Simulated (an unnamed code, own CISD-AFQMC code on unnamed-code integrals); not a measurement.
H4BN, SMILES `BN` (lower singlet) (charge 0, multiplicity 1). This singlet lies 4.53 eV below the relaxed triplet at the level composite: frozen-core CCSD(T) with HF/cc-pVQZ and the correlation energy extrapolated as X^-3 from cc-pVTZ and cc-pVQZ, plus CCSDT(Q) minus CCSD(T) in cc-pVDZ // B3LYP-D3(BJ)/def2-TZVP (unnamed code).

Cartesian coordinates (Å):
SMILES: BN
```xyz
6

B      0.6850     0.0139    -0.0022
N     -0.7024    -0.0143     0.0023
H      1.2424     1.0436    -0.2302
H      1.2854    -0.9921     0.2219
H     -1.2379    -0.8468     0.1864
H     -1.2725     0.7957    -0.1782
```
Charge 0, spin multiplicity 1.

Frozen-core energies in cc-pVDZ from the unnamed code at a geometry from B3LYP-D3(BJ)/def2-TZVP; the HF reference has <S^2> = 0.00 and the T1 diagnostic is 0.014.

```json
[
 {"level": "HF", "energy (Ha)": "-81.49921", "difference from CCSDTQ (mHa)": "301.25"},
 {"level": "MP2", "energy (Ha)": "-81.76411", "difference from CCSDTQ (mHa)": "36.36"},
 {"level": "CCSD", "energy (Ha)": "-81.79220", "difference from CCSDTQ (mHa)": "8.27"},
 {"level": "CCSD(T)", "energy (Ha)": "-81.79941", "difference from CCSDTQ (mHa)": "1.05"},
 {"level": "CCSDT", "energy (Ha)": "-81.79999", "difference from CCSDTQ (mHa)": "0.48"},
 {"level": "CCSDT(Q)", "energy (Ha)": "-81.80051", "difference from CCSDTQ (mHa)": "-0.05"},
 {"level": "phaseless AFQMC, CISD trial (own CISD-AFQMC code on the unnamed code integrals; ±0.26 mHa)", "energy (Ha)": "-81.80066", "difference from CCSDTQ (mHa)": "-0.20"},
 {"level": "CCSDTQ", "energy (Ha)": "-81.80046", "difference from CCSDTQ (mHa)": "0.00"}
]
```
